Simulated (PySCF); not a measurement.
BH₃Na, SMILES [Na][BH3-], charge -1. Atoms are numbered in the order given.

```xyz
5

B      0.0000     0.0000    -1.7029
Na     0.0000     0.0000     1.2597
H      1.0367    -0.5985    -1.7808
H      0.0000     1.1971    -1.7808
H     -1.0367    -0.5985    -1.7808
```
Charge -1, spin multiplicity 1.

The structure is a stationary point at B3LYP-D3(BJ)/def2-TZVPD.

Computed with HF/def2-TZVPD in PySCF.

Mulliken values depend strongly on the basis, most of all with diffuse functions as here. ESP charges are fitted to the potential on shells at 1.4 to 2.0 van der Waals radii. Atomic charges (e):

```
atom  Mulliken  ESP fit  meta-Löwdin    IAO
----  --------  -------  -----------  -----
B1       -0.27    -0.65            …  -0.22
Na2      -0.77    -0.81            …  -0.69
H3        0.01     0.15            …  -0.03
H4        0.01     0.15            …  -0.03
H5        0.01     0.15            …  -0.03
```

### Question
Some entries are withheld; supply them. (The exact figures need the calculation; the answer reports its results.)

### Answer

- B1, meta-Löwdin: -0.22
- Na2, meta-Löwdin: -0.70
- H3, meta-Löwdin: -0.03
- H4, meta-Löwdin: -0.03
- H5, meta-Löwdin: -0.03
